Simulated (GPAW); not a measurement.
# Whose spectrum is this?

Method: GPAW, PBE, RPA, without spin-orbit coupling, line width 0.15 eV (Lorentzian); metals get a typed carrier damping. The response is along the first axis of the cell.

(E (eV), Im ε): (0.50, 33.66), (1.00, 20.66), (1.50, 16.19), (2.00, 12.55), (2.50, 9.56), (3.00, 10.42), (3.50, 6.92), (4.00, 8.22), (4.50, 6.95), (5.00, 7.88), (5.50, 6.93), (6.00, 7.20), (6.50, 6.01), (7.00, 6.88), (7.50, 6.70), (8.00, 5.68), (8.50, 5.98), (9.00, 6.52), (9.50, 4.97), (10.00, 5.13), (10.50, 4.54), (11.00, 4.78), (11.50, 4.47), (12.00, 3.02)

Problem. Which of these systems gave the spectrum?
A. HfC (Fm-3m)
B. SiC (P6_3mc)
C. Be2C (Fm-3m)
D. PbF2 (Fm-3m)

Solution. A. HfC (Fm-3m): a metal, with a Drude term, main peak of the conductivity above 1 eV at 8.97 eV. The others: SiC (P6_3mc), ε∞ = 6.61 along the first axis, strongest peak along the first axis at 6.27 eV; Be2C (Fm-3m), ε∞ = 6.66 along the first axis, strongest peak along the first axis at 7.37 eV; PbF2 (Fm-3m), ε∞ = 3.17 along the first axis, strongest peak along the first axis at 8.03 eV.

Wall times in the study that this comes from, which may hold more runs than are used here (GPAW, PBE), on shared hosts:

| run | formula | atoms | k-mesh | cutoff | local-field cutoff | hardware | runs | wall time |
| --- | --- | --- | --- | --- | --- | --- | --- | --- |
| SCF | HfC | 2 | 8×8×8 | 500 eV | – | 1 thread of Arm Neoverse V2 | 7 | 6 to 6.4 s each |
| states at fixed density | HfC | 2 | 19×19×19 | 500 eV | – | 1 thread of Arm Neoverse V2 | 6 | 52 to 55 s each |
| dielectric function | HfC | 2 | 19×19×19 | 500 eV | 50 eV | 1 thread of Arm Neoverse V2 | 1 | 15 s |
| SCF | SiC | 4 | 9×9×5 | 500 eV | – | 1 thread of AMD EPYC 9R14 (Zen 4) | 1 | 6.4 s |
| states at fixed density | SiC | 4 | 12×12×6 | 500 eV | – | 1 thread of AMD EPYC 9R14 (Zen 4) | 1 | 34 s |
| dielectric function | SiC | 4 | 12×12×6 | 500 eV | 50 eV | 1 thread of AMD EPYC 9R14 (Zen 4) | 1 | 4.9 s |
| SCF | Be2C | 3 | 9×9×9 | 400 eV | – | 1 thread of Intel Xeon Platinum 8375C at 2.90GHz (Ice Lake) | 1 | 5 s |
| states at fixed density | Be2C | 3 | 16×16×16 | 400 eV | – | 1 thread of Intel Xeon Platinum 8375C at 2.90GHz (Ice Lake) | 1 | 18 s |
| dielectric function | Be2C | 3 | 16×16×16 | 400 eV | 50 eV | 1 thread of Intel Xeon Platinum 8375C at 2.90GHz (Ice Lake) | 1 | 4.1 s |
| SCF | PbF2 | 3 | 7×7×7 | 500 eV | – | 1 thread of Arm Neoverse V1 | 7 | 12 s each |
| states at fixed density | PbF2 | 3 | 9×9×9 | 500 eV | – | 1 thread of Arm Neoverse V1 | 7 | 66 to 82 s each |
| dielectric function | PbF2 | 3 | 9×9×9 | 500 eV | 50 eV | 1 thread of Arm Neoverse V1 | 1 | 12 s |

Each time is that of one step. Some steps read the files of earlier runs, which need not all be listed here.
